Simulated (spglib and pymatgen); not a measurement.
```
CELL_PARAMETERS angstrom
      0.00000     6.64053     6.64053
      6.64053     0.00000     6.64053
      6.64053     6.64053     0.00000
ATOMIC_POSITIONS crystal
  Lu 0.09939 0.09939 0.09939
  Lu 0.70183 0.09939 0.09939
  Lu 0.09939 0.70183 0.09939
  Lu 0.09939 0.09939 0.70183
  Lu 0.93922 0.56078 0.93922
  Lu 0.56078 0.93922 0.56078
  Lu 0.93922 0.56078 0.56078
  Lu 0.56078 0.93922 0.93922
  Lu 0.56078 0.56078 0.93922
  Lu 0.93922 0.93922 0.56078
  Lu 0.31101 0.68899 0.31101
  Lu 0.68899 0.31101 0.68899
  Lu 0.31101 0.68899 0.68899
  Lu 0.68899 0.31101 0.31101
  Lu 0.68899 0.68899 0.31101
  Lu 0.31101 0.31101 0.68899
  In 0.33358 0.33358 0.33358
  In 0.99926 0.33358 0.33358
  In 0.33358 0.99926 0.33358
  In 0.33358 0.33358 0.99926
  Rh 0.89237 0.89237 0.89237
  Rh 0.32289 0.89237 0.89237
  Rh 0.89237 0.32289 0.89237
  Rh 0.89237 0.89237 0.32289
```

Compute the reciprocal basis b1, b2, b3 (a_i·b_j = 2π δ_ij).

rows in 1/Å:
```
-0.4731   0.4731   0.4731
 0.4731  -0.4731   0.4731
 0.4731   0.4731  -0.4731
```

Zone volume 0.4235 Å⁻³.

Reduce the Γ-centred 3×3×3 Monkhorst–Pack mesh by symmetry and time reversal: how many points are left?

4 of 27.

Structure: Materials Project mp-1210928, relaxed with DFT. By spglib and pymatgen, symprec 0.01 Å.
